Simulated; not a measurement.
# CsK2SBr (antiperovskite-derived) (P4/mmm): excitons and absorption by GW and BSE

Aim: the lowest excitons of CsK2SBr (antiperovskite-derived) (P4/mmm), their binding, and the absorption edge.

Main program and level: unnamed code; G0W0 and the Bethe-Salpeter equation on PBE, plane waves, PAW.

## (1) The structure

Symmetry: P4/mmm, No. 123, tetragonal system. The conventional cell has a = 5.890 Å, b = 5.890 Å, c = 6.635 Å, α = 90.00°, β = 90.00°, γ = 90.00°. Br has 4 Cs at 4.17 Å nearest. Nearest to S lie 4 K at 2.95 Å and 2 Cs at 3.32 Å. Nearest to K lie 2 S at 2.95 Å. Nearest to Cs lie 2 S at 3.32 Å and 4 Br at 4.17 Å. It derives from K3SBr. Farther neighbours and most contacts between anions are not listed.

The structure was relaxed with PBE-D3(BJ). The runs that relaxed it are not among those shown. Spin-orbit coupling is left out unless a step names it. The default PAW set here is soft_2. Its files were made with PBE.

## (2) G0W0 for the gap opening

G0W0 replaces the xc potential by the self-energy, built once from these orbitals. Only a window of levels is corrected, while the sums run over the empty bands that the input names.

This step: G0W0 on PBE, plane waves, PAW.

The input, input.yaml:

```yaml
crystal:
  lattice:
    - [5.8903184551, 0.0, 0.0]
    - [0.0, 5.8903184551, 0.0]
    - [0.0, 0.0, 6.6352319901]
  atoms:
    - { symbol: Br, position: [0.0, 0.0, 0.0] }
    - { symbol: S, position: [0.5, 0.5, 0.5] }
    - { symbol: K, position: [0.5, 0.0, 0.5] }
    - { symbol: K, position: [0.0, 0.5, 0.5] }
    - { symbol: Cs, position: [0.5, 0.5, 0.0] }
kpoints:
  mp_grid: { grid: [2, 2, 2] }
hamiltonian:
  xc: pbe
scf:
  occupations: { method: fixed }
gw:
  n_empty_bands: 687
  ecut_chi: 120.0
  qp_bands: [v2, c2]
  qp_kpoints: band_edges
  screening: { model: contour_deformation }
```

Run with:

```console
dft run input.yaml --threads 4 --pin off --max-ram 17510MiB --backend cpu --events-out ev --progress --plain --runs-dir out
```

Numbers of over 12 decimals in the logs are rounded to 6 here.

What it wrote:

```text
Engine: dft, aarch64-unknown-linux-gnu
Pseudopotentials: kind: paw
Pseudopotential: Br, paw, valence charge 7, recommended cutoff 420 eV (normal), Br.paw
Pseudopotential: S, paw, valence charge 6, recommended cutoff 420 eV (normal), S.paw
Pseudopotential: K, paw, valence charge 9, recommended cutoff 420 eV (normal), K.paw
Pseudopotential: Cs, paw, valence charge 9, recommended cutoff 420 eV (normal), Cs.paw
Functional definition: PBE
  parameter kappa = 0.804
  parameter beta = 0.066725
  exchange = pbe_x(kappa = kappa, mu = beta*pi^2/3)
  correlation = pbe_c(beta = beta)
Crystal: 5 atoms, lattice volume = 230.215 Å³
Basis set: ecut = 420 eV, 4475 PW (Γ)
Bands: 25, of which v1, the nominal top of the filled ones, is band 20 counted from 1 (19 counted from 0)
Symmetry: 16 space group operations
Space group: P4/mmm (ITA 123), of the structure as read, at distance tolerance 6.1e-5 Å
k-points: 6 of 8
Non-local potential: Br, projectors of the file, l = 0: 2, l = 1: 2, l = 2: 2
Non-local potential: S, projectors of the file, l = 0: 2, l = 1: 2, l = 2: 2
Non-local potential: K, projectors of the file, l = 0: 3, l = 1: 2, l = 2: 2
Non-local potential: Cs, projectors of the file, l = 0: 3, l = 1: 2, l = 2: 2, l = 3: 2
PAW form: soft (Blöchl's): semilocal exchange-correlation on the pseudo side does not see the compensation charge
PAW one-centre angular grid: Br, 110 points (default); XC on 64 Gauss nodes
PAW one-centre angular grid: S, 110 points (default); XC on 64 Gauss nodes
PAW one-centre angular grid: K, 110 points (default); XC on 64 Gauss nodes
PAW one-centre angular grid: Cs, 194 points (default); XC on 64 Gauss nodes
[...]
0    22      5.5495    -2.6335    -3.0170    -6.1010  0.7966     6.0114     5.9999  root
     1    19      2.0861   -17.2902     1.9747   -13.8752  0.7201     0.7982     0.6458  root ?
     1    20      2.0861   -17.2902     1.9747   -13.8752  0.7201     0.7982     0.6458  root ?
     1    21      5.0791    -3.4925    -2.9859    -6.8757  0.7917     5.4851     5.4764  root
     1    22      5.1276    -4.0377    -2.9868    -7.4603  0.7861     5.5742     5.5633  root
     2    19      2.1112   -17.4227     1.9786   -14.0108  0.7197     0.8322     0.6779  root ?
     2    20      2.4353   -17.6076     1.8786   -14.3089  0.7247     1.1779     1.0151  root ?
     2    21      5.1815    -3.3544    -2.9123    -6.6760  0.7883     5.6010     5.5908  root
     2    22      5.7620    -4.4374    -3.1263    -8.0438  0.7838     6.2556     6.2421  root
     3    19      1.5422   -16.5135     2.4287   -12.9855  0.7082     0.2594     0.4429  root ?
     3    20      2.0223   -17.1689     1.9746   -13.7567  0.7196     0.7363     0.5846  root ?
     3    21      6.0759    -4.3308    -3.1120    -7.9549  0.7719     6.6046     6.5880  root
     3    22      6.1348    -2.9296    -3.1262    -6.4970  0.7887     6.5867     6.5759  root
     4    19      1.4040   -16.5563     2.4026   -13.0565  0.7087     0.1276     0.3068  root ?
     4    20      2.3729   -17.4847     1.9682   -14.1909  0.7244     1.1172     1.0473  root
     4    21      5.4940    -2.9563    -2.8915    -6.1996  0.7912     5.8525     5.8458  root
     4    22      6.3364    -3.5034    -3.1552    -7.1778  0.7856     6.8705     6.8556  root
     5    19      1.2721   -16.0505     2.3960   -12.5546  0.7076    -0.0122     0.1722  root ?
     5    20      1.4529   -16.2337     2.4301   -12.7061  0.7064     0.1714     0.3553  root ?
     5    21      6.1896    -3.3234    -3.2557    -7.2491  0.7886     6.8913     6.8596  root
     5    22      6.2122    -3.8046    -3.1901    -7.5917  0.7802     6.8318     6.8092  root
[key lines of the parts left out:]
SCF converged after 6 iterations
Free energy (F): -12437.545548 eV
Fermi energy:    2.517237 eV
```

Elapsed: 2.3 min, on 4 threads of Arm Neoverse V2, shared host; peak memory 3.8 GiB; 8.6 min of CPU time.

Reading the cycles: dr2 is the Hartree energy of the density residual (eV), the measure of convergence; HF is the Harris–Foulkes estimate of the energy, which meets the free energy F at convergence.

This step gave:

| Quantity | Value |
| --- | --- |
| bands summed | 707 |
| RPA ε∞ on this mesh (eigenvalues) | 2.859, 2.859, 3.372 |
| plane waves in the screening matrix | 675 |
| q-points in the mesh | 8 |
| G0W0 gap on the mesh | 3.043 eV |
| k of the valence top | 0, 0, 0 |
| k of the conduction bottom | 0, 0, 0 |
| starting gap on the mesh | 1.290 eV |
| Z at the valence top | 0.7248 |
| Z at the conduction bottom | 0.7997 |
| least direct G0W0 gap on the computed points | 3.043 eV |

The gap on the mesh goes from 1.29 eV to 3.04 eV, a correction of +1.75 eV. The program marks an edge row as in doubt. Between the two edge states, bare exchange in place of the xc potential would open the gap by 6.51 eV, and correlation takes back 4.75 eV.

The least gap on the mesh changes by +1.753 eV; this is taken as a rigid shift (scissors) of the empty bands in the next step.

## (3) Excitons and spectrum

Optical absorption needs the electron-hole interaction, solved here in a basis of vertical transitions on the mesh. The screening is rebuilt for this mesh, statically, with 374 empty bands and 150 eV, which need not match the G0W0 run that gave the shift.

This step: Bethe-Salpeter equation with static RPA screening on PBE, plane waves, PAW.

input.yaml, the sections that differ from step 2:

```yaml
kpoints:
  mp_grid: { grid: [4, 4, 2] }
gw:
  n_empty_bands: 374
  ecut_chi: 150
  qp_bands: [v1, c1]
  qp_kpoints: []
  bse:
    transition_bands: [v6, c5]
    qp_source: scissors
    spin: both
    broadening: 0.1
    e_max: 8
    de: 0.05
    n_excitons: 12
    scissors: 1.753
# crystal, hamiltonian, scf: as in step 2
```

What it wrote:

```text
[...]
Crystal: 5 atoms, lattice volume = 230.215 Å³
Basis set: ecut = 420 eV, 4475 PW (Γ)
Bands: 25, of which v1, the nominal top of the filled ones, is band 20 counted from 1 (19 counted from 0)
Symmetry: 16 space group operations
[...]
k-points: 12 of 32
[...]
SCF iter   1: F=—  HF=-12437.608186 eV  |F-HF|=—  |Δ(HF+E_count)|=         —  Δρ=1.42e-3  dr2=8.34e-3  ethr=1.77e-3  ⟨swp⟩=5.2  Hψ=1244  notcnv=0  defer=25
[...]
SCF iter   6: F=-12437.605587 eV  HF=-12437.605587 eV  |F-HF|=2.84e-8  |Δ(HF+E_count)|=   5.23e-8  Δρ=2.27e-6  dr2=1.85e-8  ethr=2.50e-10  ⟨swp⟩=10.8  Hψ=1446  notcnv=0
SCF 1 converged in 6 iterations: F = -12437.605587 eV  dr2 = 1.85e-8
[...]
NSCF: frozen V_eff on 12 k-points
G₀W₀ screening: q 1/12
[... further progress lines ...]
BSE kernel: spin channel 1/2
BSE solve: spin channel 1/2
BSE kernel: spin channel 2/2
BSE solve: spin channel 2/2
SCF converged after 6 iterations
Free energy (F): -12437.605587 eV
[...]
Internal energy: -12437.605587 eV  (E = F + TS)
E sigma→0 (E₀):  -12437.605587 eV
Fermi energy:    2.484802 eV
[...]
--- Band table (eV; the first three rows and the last of 12) ---
  k-point 0: bands = [... 16 lower, 0.3407, 2.1551, 2.1551, 2.4848, 3.8045, 5.5461, 5.9175, 6.3290, ... 1 higher]
  k-point 1: bands = [... 16 lower, 0.3380, 1.5320, 2.0528, 2.0528, 5.0746, 5.1255, 5.9825, 7.1298, ... 1 higher]
  k-point 2: bands = [... 16 lower, 0.2976, 1.7323, 2.1153, 2.4432, 4.3459, 5.8676, 6.2924, 6.4336, ... 1 higher]
  k-point 11: bands = [... 16 lower, 0.2725, 1.2416, 1.2416, 1.4235, 6.1902, 6.2064, 6.2064, 6.6113, ... 1 higher]
--- G₀W₀: static screening alone, 32 q-points, 374 empty bands' worth ---
[...]
bands read: the sum over 394 bands ends inside a degenerate multiplet in 2 slots, whose members it reads at an even weight; the widest, k=1: bands 394 to 395 (counted from 1) at 1/2 each
  no quasiparticle row is asked (gw.qp_kpoints: []): no self-energy is formed
--- BSE, the full Hamiltonian: transition bands 15..25 (1-based), QP source scissors Δ = 1.7530 eV, η = 0.1000 eV ---
  direct gap over the transition bands E_g = 3.0727 eV
  independent-particle ε₂ (isotropic): the first peak in photon energy that reaches 0.5 of the largest value on the photon grid stands at 5.8500 eV
  singlet: D = 960 transitions (at most N_k N_v N_c = 32·6·5), matrices of 0.93 MB by symmetry, their asymmetry as assembled 1.62e-17
    solver: dense (960 poles)
    ε₂ (isotropic): the first peak in photon energy that reaches 0.5 of the largest value on the photon grid stands at 4.2500 eV
    lowest excitons Ω (binding E_g − Ω): Ω1 = 2.2612 eV (0.8115 eV) Ω2 = 2.6211 eV (0.4516 eV) Ω3 = 2.6211 eV (0.4516 eV)
  triplet (exchange-off; dark — its exciton energies are the physical product): D = 960 transitions (at most N_k N_v N_c = 32·6·5), matrices of 0.93 MB by symmetry, their asymmetry as assembled 1.46e-17
    solver: dense (960 poles)
[...]
```

Run time: 1.7 min. Hardware: 4 threads; peak memory 1.8 GiB.

Numbers from this step:

```
RPA ε∞ on this mesh (eigenvalues)                              : 2.489, 2.489, 3.067
lowest singlet exciton                                         : 2.261 eV
binding of the lowest state below the direct gap               : 0.8115 eV
first strong exciton (over a fiftieth of the strongest listed) : 2.261 eV
direct gap of the transition levels                            : 3.073 eV
transitions in the window                                      : 960
lowest triplet exciton                                         : 2.234 eV
triplet binding                                                : 0.8386 eV
```

The binding is 1.0 times the screened Coulomb term of one mesh cell (0.79 eV), so it is not shown settled.

The lowest singlet stands at 2.261 eV, 0.812 eV under the least direct gap on its mesh.

Singlet. Exciton lines, with heights relative to the strongest:

```tsv
position (eV)	lines merged	label	weight, relative
2.261	1	binding 0.812 eV	76
2.621	2	binding 0.452 eV	100
2.900	1	binding 0.173 eV	20
2.925	2	binding 0.148 eV	0.0
3.124	1	0.052 eV above the gap	0.0
3.280	1	0.208 eV above the gap	0.0
3.285	1	0.213 eV above the gap	0.0
3.301	2	0.229 eV above the gap	30
3.370	1	0.297 eV above the gap	0.0
```

Labels count from the least direct gap. A state built on deeper or higher bands can be bound though it lies near or above that gap.

The ε₂ has structure finer than the step of the table below, so its rows give means over 0.25 eV, whole bins alone (the curve runs from 0 to 8 eV). Peaks (eV: height): BSE xx=yy 2.600: 2.23, 3.300: 0.816, 4.100: 3.99, 5.700: 3.22; BSE zz 2.250: 3.47, 4.250: 6.49, 4.950: 5.53; no interaction, no local fields xx=yy 3.400: 0.821, 5.850: 2.21, 7.000: 2.36, 7.750: 2.42; no interaction, no local fields zz 3.650: 1.72, 5.850: 2.57, 6.700: 4.30, 7.800: 2.16.

Lorentzian half-width 0.1 eV; transition window only. Limits: finite bands, cutoff and mesh; no spin-orbit coupling; coarse k mesh; exciton not shown settled in the k mesh. ε₂ against photon energy; means over each step:

```tsv
photon energy (eV)	BSE xx=yy	BSE zz	no interaction, no local fields xx=yy	no interaction, no local fields zz
0.25	0.00278	0.00525	9.8e-4	0.00162
0.50	0.00576	0.0111	0.00199	0.00332
0.75	0.00922	0.0183	0.00307	0.00516
1.00	0.0135	0.0284	0.00426	0.00727
1.25	0.0195	0.0446	0.00564	0.00979
1.50	0.0284	0.0758	0.00728	0.0130
1.75	0.0442	0.158	0.00934	0.0173
2.00	0.0790	0.580	0.0121	0.0237
2.25	0.200	2.47	0.0160	0.0346
2.50	1.14	0.751	0.0224	0.0580
2.75	1.11	0.565	0.0351	0.142
3.00	0.300	0.643	0.0725	0.687
3.25	0.589	0.244	0.336	0.459
3.50	0.372	0.354	0.489	0.726
3.75	0.504	0.393	0.248	1.07
4.00	2.42	1.21	0.593	0.799
4.25	2.48	4.65	0.225	0.387
4.50	0.980	1.72	0.238	0.158
4.75	0.967	3.27	0.619	0.178
5.00	0.812	4.33	0.595	0.486
5.25	0.736	1.44	0.972	0.847
5.50	1.43	1.58	1.04	1.37
5.75	2.64	0.917	1.82	1.82
6.00	1.32	0.614	1.41	2.17
6.25	1.22	0.720	0.936	2.99
6.50	0.918	0.740	1.06	3.97
6.75	0.738	0.763	1.30	4.04
7.00	0.476	0.444	2.18	1.88
7.25	0.258	0.300	2.10	0.854
7.50	0.192	0.302	1.46	0.777
7.75	0.326	0.160	2.18	1.72
```

## (4) What came out

```yaml
direct_gap_of_the_transition_levels: 3.073 eV
lowest_singlet_exciton: 2.261 eV (not shown settled in the k mesh)
binding_of_the_lowest_state_below_the_direct_gap: 0.812 eV (not shown settled in the k mesh)
first_strong_exciton_over_a_fiftieth_of_the_strongest_listed: 2.261 eV (not shown settled in the k mesh)
lowest_triplet_exciton: 2.234 eV (not shown settled in the k mesh)
bse_settings: 4×4×2 mesh, bands v6 to c5, scissors 1.753 eV, screening to 150 eV, broadening 0.1 eV
known_limits: not at the basis limit; no spin-orbit coupling; coarse k mesh
```

What this shows: The lowest singlet lies at 2.261 eV, 0.812 eV below the direct gap of 3.073 eV and is bright. The lowest triplet lies 27 meV below the lowest singlet; electron-hole exchange lifts the singlet. Averaged over the axes and within the window, the tallest peak of ε₂ lies at 5.8 eV without the electron-hole interaction and at 4.2 eV with it (not always the same feature), and its height goes from 2.3 to 3.8; the share of the area under ε₂ that lies below the direct gap goes from 2 % (broadening alone) to 15 %. One cell of this mesh carries a screened Coulomb term of about 0.79 eV (Madelung constant of a cube times e² over ε∞ and the supercell's size, a rough estimate for this lattice), and the binding is 1.0 times that, so much of it may be the mesh's own, and it is not shown settled. Screening is static and electronic alone, with no phonons, and the spectrum holds only transitions inside the band window. The 2×2×2 mesh is coarse for this cell (its supercell is 12 Å along the shortest edge). The RPA ε∞ on it, from the PBE start, is 2.86 and 3.37; such meshes misread the long-range screening, most where the gap is narrow. The many-body steps are scalar-relativistic: spin-orbit coupling is not in them. The program marks a band-edge row as in doubt, so the gap is less sure than its digits.

[Paths, hosts, dates, memory and timing lines, banners, echoed tables and standing remarks are left out of the program output.]

[Logs are printed without paths, hosts, clocks, repeated set-up lines and the standing remarks that a program may print on its own settings, such as how far it seeks lower states.]

[Runs of the session that timed out or met a known fault of the program may be left out.]

[Cells called generated may have been cut or substituted from an entry of the Crystallography Open Database or the Materials Project.]

[Hosts, paths, dates, database ids (printed as entryN), source tags and the programs' standing remarks are cut or masked in the printed files.]
